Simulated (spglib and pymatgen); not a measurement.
# KDyO2: a form to analyse

The cell below is in an arbitrary setting: basis, origin, orientation and order of atoms are not standard.

```cif
data_DyKO2
_chemical_formula_sum 'Dy1 K1 O2'
_space_group_name_H-M_alt 'P 1'
_space_group_IT_number 1
_cell_length_a 7.37283
_cell_length_b 3.45156
_cell_length_c 6.51501
_cell_angle_alpha 74.639
_cell_angle_beta 152.086
_cell_angle_gamma 90.000
loop_
_space_group_symop_operation_xyz
  'x, y, z'
loop_
_atom_site_label
_atom_site_type_symbol
_atom_site_fract_x
_atom_site_fract_y
_atom_site_fract_z
_atom_site_occupancy
Dy1 Dy 0.99263 0.44260 0.09817 1
K1 K 0.49263 0.44260 0.09817 1
O1 O 0.72130 0.98526 0.01285 1
O2 O 0.26396 0.89994 0.18349 1
```

Question: Reduce this cell to its standard setting and name the space group.

Answer: Trigonal, point group -3m, Pearson symbol hR4; the primitive cell holds 4 atoms. Sites, in one of the equivalent choices of origin:

Space group R-3m, hexagonal axes (No. 166); a = 3.452 Å, b = 3.452 Å, c = 18.608 Å, α = 90.00°, β = 90.00°, γ = 120.00°

```tsv
atom	site	symmetry	x	y	z
K	3a	-3m	0.0000	0.0000	0.0000
Dy	3b	-3m	0.0000	0.0000	0.5000
O	6c	3m	0.0000	0.0000	0.2287
```

Coordinates from mp-1178141 of the Materials Project (computed, not measured). Analysis: spglib and pymatgen, 0.01 Å.
